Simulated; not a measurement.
System: GeH/GeH (chair bilayer).

The cell holds 8 atoms: 4 Ge and 4 H. Its edges and angles: a = 4.003 Å, b = 4.003 Å, c = 39.800 Å, α = 90.0°, β = 90.0°, γ = 120.0°. Regions: layer 1 (GeH), 4 atoms (2 Ge and 2 H); layer 2 (GeH), 4 atoms (2 Ge and 2 H). Vacuum lies along c.

```xyz
8
Lattice="4.0028 0.0000 0.0000 -2.0014 3.4665 0.0000 0.0000 0.0000 39.8000" Properties=species:S:1:pos:R:3
Ge    0.0000    2.3110   18.0333
Ge    2.0014    1.1555   17.3051
H     0.0000    2.3110   19.5761
H     2.0014    1.1555   15.7585
Ge    0.0000    2.3110   22.4947
Ge    0.0000    0.0000   21.7663
H     0.0000    2.3110   24.0415
H     0.0000    0.0000   20.2223
```

The structure was relaxed with PBEsol-D3(BJ). The runs that relaxed it are not among those shown.

Gaps computed with an electronic-structure code without a self-energy: PBEsol 1.08 eV.

**Question.** What gap should G0W0 on PBEsol give (6×6×1 mesh, 511 empty bands, screening to 55 eV, PAW set soft_1 files)?

About 2.06 eV: on its mesh the run moves the gap from 1.08 eV by +0.97 eV. Bands and cutoff are finite, so the gap is not at the basis limit. The miss can reach some tenths of an eV and take either sign; the mesh is an error of its own. The mesh in the plane is coarse for a sheet; gap and any exciton binding can still move on denser ones. The many-body steps are scalar-relativistic: spin-orbit coupling is not in them.

Wall times in the study that this comes from, which may hold more runs than are used here (PBEsol, GeH, 8 atoms, k-mesh 6×6×1, cutoff 420 eV), all on 4 threads of Arm Neoverse V1, shared host:

| run | empty bands | screening cutoff | frequencies | wall time |
| --- | --- | --- | --- | --- |
| SCF and bands | – | – | – | 12 s |
| G0W0 | 511 | 55 eV | contour deformation | 9.6 min |

[Paths, hosts, dates, memory and timing lines, banners, echoed tables and standing remarks are left out of the program output.]

[Logs are printed without paths, hosts, clocks, repeated set-up lines and the standing remarks that a program may print on its own settings, such as how far it seeks lower states.]

[Runs of the session that timed out or met a known fault of the program may be left out.]

[Cells called generated may have been cut or substituted from an entry of the Crystallography Open Database or the Materials Project.]

[Hosts, paths, dates, database ids (printed as entryN), source tags and the programs' standing remarks are cut or masked in the printed files.]
